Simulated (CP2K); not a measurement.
Band structure of NbRu (P1, 2 atoms in the cell).

```yaml
crystal:
  lattice:
    - [3.18649, 0.00000, 0.00000]
    - [0.00000, 3.18649, 0.00000]
    - [0.00000, 0.00000, 3.18649]
  atoms:
    - { symbol: Nb, position: [0.98809, 0.01268, 0.00951] }
    - { symbol: Ru, position: [0.51191, 0.48732, 0.49049] }
```

Computed with LDA (Pade form), GPW, DZVP-MOLOPT-SR-GTH basis, GTH-PADE potentials (GTH_POTENTIALS) (CP2K).

Settings: CUTOFF = 500 Ry; REL_CUTOFF = 50 Ry; SMEAR/METHOD = GAUSSIAN; SIGMA = 0.136 eV; KPOINTS/SCHEME = MONKHORST-PACK 8 8 8; GAMMA_CENTERED = T; XC_FUNCTIONAL = PADE; Nb/BASIS_SET = DZVP-MOLOPT-SR-GTH; Nb/POTENTIAL = GTH-PADE-q13; Ru/BASIS_SET = DZVP-MOLOPT-SR-GTH; Ru/POTENTIAL = GTH-PADE-q16; METHOD = GPW; EPS_DEFAULT = 1e-10; EXTRAPOLATION = USE_GUESS.

The starting cell comes from a database of computed structures (which also holds hypothetical and non-ambient phases and stackings), without a prior relaxation at this level. Its atoms were displaced at random from the sites of space group no. 221. Spin polarisation is off. Values carry the incompleteness of an atom-centred basis.

Levels in eV from the Fermi level, bands 12 to 17:
```
point     12     13     14     15     16     17
-----  -----  -----  -----  -----  -----  -----
Γ      -2.29  -2.20  -2.20   0.81   0.84   3.36
X      -2.61  -2.15  -1.68  -1.38  -0.13  -0.05
M      -3.86  -0.24   0.03   0.97   1.13   1.66
R      -2.87  -2.85  -2.79  -0.17  -0.17   3.35
```

Bands cross the Fermi level along this path, so the cell is metallic at this level.

Higher empty bands are left out: an atom-centred basis made for the valence describes them poorly.
